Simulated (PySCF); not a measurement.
Gas-phase reaction: Si(NH2)4 = 2 NH3 + 2 NH + Si

Computed with PySCF and rigid-rotor harmonic-oscillator thermochemistry at 1 bar. † marks an energy on the PBE0/def2-TZVP geometry and frequencies. Open shells (unrestricted): NH (multiplicity 3), Si (multiplicity 3); the rest are closed-shell singlets. Spin-orbit splitting is ignored; it lowers the true energy and changes the entropy of Si. Si(NH2)4: computed as isolated molecules; such fragments, hydroxides, amides, oligomers or adducts are transient or little studied in the gas.

ωB97X-V/def2-TZVP† gives ΔH°(298 K) = 1467 kJ.

Problem. What do HF/def2-TZVP†, BLYP/def2-TZVP†, M06-2X/def2-TZVP† give?

Solution. HF/def2-TZVP†: 994 kJ; BLYP/def2-TZVP†: 1356 kJ; M06-2X/def2-TZVP†: 1479 kJ. For scale, ΔH°(298 K) is 1467 kJ at this level, 1461 kJ at ωB97M-V/def2-TZVP†, and runs from 935 to 1848 kJ over the 18 levels computed.
